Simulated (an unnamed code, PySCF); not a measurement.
SiF3Cl, SMILES Cl[Si](F)(F)F.

Coordinates come from a B3LYP-D3(BJ)/def2-SVP optimisation.

Vertical ionisation energy (IE) and electron affinity (EA) in eV. Rows of orbital energies are one-electron estimates. Where ΔSCF, EOM or ADC give a negative EA the extra electron is unbound and the value depends on the basis.

| level | IE | EA |
|---|---|---|
| −ε(HOMO), −ε(LUMO), r2SCAN/def2-TZVP (PySCF) | ___ | ___ |
| ΔSCF, CAM-B3LYP/def2-SVPD (unnamed code), final states of multiplicity 2 and 2 | 13.50 | -0.89 |

Task: What belongs in the gaps? (An estimate is asked for; the answer gives what the named calculation found.)

Result: 
- −ε(HOMO), −ε(LUMO), r2SCAN/def2-TZVP (PySCF), IE: 9.37
- −ε(HOMO), −ε(LUMO), r2SCAN/def2-TZVP (PySCF), EA: 0.54

Task: What vertical singlet–triplet gap does ΔSCF give with CAM-B3LYP/def2-SVPD (unnamed code)? (The exact figures need the calculation; the answer reports its results.)

Result: 8.40 eV (triplet above singlet where positive).
